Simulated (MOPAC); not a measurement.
A run for MOPAC: PM3 on LiAl+, 2S+1 = 2, a spin state set in the input, which need not be the lowest, a point of a bond scan (R = 2.965 Å). Charge +1.

```
PM3 1SCF PRECISE CHARGE=1 UHF MS=0.5 THREADS=1
AlLi

Li     0.00000000 1     0.00000000 1     0.00000000 1
Al     0.00000000 1     0.00000000 1     2.96483300 1
```

Output:

```
*******************************************************************************
 **                                                                           **
 **                              MOPAC v23.2.5                                **
 **                                                                           **
 *******************************************************************************
 ** MOPAC's Digital Object Identifier: https://doi.org/10.5281/zenodo.6511958 **
 **                                                                           **
 ** Please cite the open-source release paper for use of this MOPAC version:  **
 ** J. E. Moussa and J. J. P. Stewart (2026)                                  **
 ** MOPAC: An open-source semiempirical molecular orbital program             **
 ** J. Open Source Softw., 11(119), 8025, https://doi.org/10.21105/joss.08025 **
 *******************************************************************************

                              PM3 CALCULATION RESULTS

 *******************************************************************************
 *  PM3        - The PM3 Hamiltonian to be used
 *  UHF        - UNRESTRICTED HARTREE-FOCK CALCULATION
 *
 *
 *
 *                 CHARGE ON SYSTEM = +1
 *
 *
 *
 *  MS=        - IN MECI, MAGNETIC COMPONENT OF SPIN =  0.5
 *  PRECISE    - TIGHTER CRITERIA TO BE USED
 *  1SCF       - DO 1 SCF AND THEN STOP
 *  THREADS=1  - MULTI-THREADING NOT USED
 *  T=         - A TIME OF 172800.0 SECONDS REQUESTED
 *  DUMP=N     - RESTART FILE WRITTEN EVERY 7200.0 SECONDS REQUESTED
 *******************************************************************************
PM3 1SCF PRECISE CHARGE=1 UHF MS=0.5 THREADS=1
 AlLi

   ATOM   CHEMICAL          X               Y               Z
  NUMBER   SYMBOL      (ANGSTROMS)     (ANGSTROMS)     (ANGSTROMS)

     1      Li          0.00000000  *   0.00000000  *   0.00000000  *
     2      Al          0.00000000  *   0.00000000  *   2.96483300  *



          CARTESIAN COORDINATES

    NO.       ATOM           X           Y           Z

     1        Li          0.0000      0.0000      0.0000
     2        Al          0.0000      0.0000      2.9648

 Li: (PM3): E. ANDERS, R. KOCH, P. FREUNSCHT, J. COMP. CHEM 14 1301-1312  1993
 Al: (PM3): J. J. P. STEWART, J. COMP. CHEM. 10, 209 (1989).

           Empirical Formula: Li Al  =     2 atoms



      MOLECULAR POINT GROUP   :   C*v


          UHF CALCULATION, NO. OF ALPHA ELECTRONS =    2
                           NO. OF BETA  ELECTRONS =    1

 -------------------------------------------------------------------------------
 PM3 1SCF PRECISE CHARGE=1 UHF MS=0.5 THREADS=1
 AlLi



     1SCF WAS SPECIFIED, SO BFGS WAS NOT USED
     SCF FIELD WAS ACHIEVED


                              PM3 CALCULATION
                                                       MOPAC v23.2.5 Linux




          FINAL HEAT OF FORMATION =        194.90434 KCAL/MOL =     815.47975 KJ/MOL


          COSMO AREA              =        106.00 SQUARE ANGSTROMS
          COSMO VOLUME            =         93.01 CUBIC ANGSTROMS

          IONIZATION POTENTIAL    =         11.570952 EV
          ALPHA SOMO LUMO (EV)    =        -11.571 -5.600
          BETA  SOMO LUMO (EV)    =        -13.215 -5.285
          NO. OF ALPHA ELECTRONS  =          2
          NO. OF BETA  ELECTRONS  =          1
          MOLECULAR WEIGHT        =         33.9215         POINT GROUP:  C*v

          MOLECULAR DIMENSIONS (Angstroms)

            Atom       Atom       Distance
           Al     2   Li     1     2.96483
           Al     2   Li     1     0.00000
           Li     1   Al     2     0.00000


          SCF CALCULATIONS        =          1





   ATOM   CHEMICAL          X               Y               Z
  NUMBER   SYMBOL      (ANGSTROMS)     (ANGSTROMS)     (ANGSTROMS)

     1      Li          0.00000000  *   0.00000000  *   0.00000000  *
     2      Al          0.00000000  *   0.00000000  *   2.96483300  *

                             CARTESIAN COORDINATES

   1   Li        0.000000000     0.000000000     0.000000000
   2   Al        0.000000000     0.000000000     2.964833000


           Empirical Formula: Li Al  =     2 atoms



      MOLECULAR POINT GROUP   :   C*v


          ALPHA EIGENVALUES
 -15.52905 -11.57095  -5.59956  -5.25557  -3.54916  -3.39257  -3.38949   0.36679


           BETA EIGENVALUES
 -13.21532  -5.28527  -4.91785  -4.69986  -3.62736  -3.37709  -3.33433   2.14369


              NET ATOMIC CHARGES AND DIPOLE CONTRIBUTIONS

  ATOM NO.   TYPE          CHARGE      No. of ELECS.   s-Pop       p-Pop
    1         Li           0.983509        0.0165     0.00499     0.01150
    2         Al           0.016491        2.9835     0.63324     2.35027
 DIPOLE           X         Y         Z       TOTAL
 POINT-CHG.     0.000     0.000   -11.092    11.092
 HYBRID         0.000    -0.000     0.285     0.285
 SUM            0.000    -0.000   -10.807    10.807


          ATOMIC ORBITAL ELECTRON POPULATIONS

     Atom    s        px        py        pz
    1 Li   0.00499   0.00395   0.00000   0.00755
    2 Al   0.63324   0.99605   0.00000   1.35422


                    (SZ)    =    0.500000
                    (S**2)  =    1.613179


          ATOMIC ORBITAL SPIN POPULATIONS

    Atom   Total    s     px     py     pz
         Atomic
    1 Li  0.0112  0.002  0.004  0.000  0.005
    2 Al  0.9888  0.149  0.996  0.000 -0.157

 **********************
 *                    *
 * JOB ENDED NORMALLY *
 *                    *
 **********************




 == MOPAC DONE ==
```

The run finished. Its determinant has ⟨S²⟩ = 1.61, a mixture of spin states.

Cost: around 0.03 core-seconds (rough).
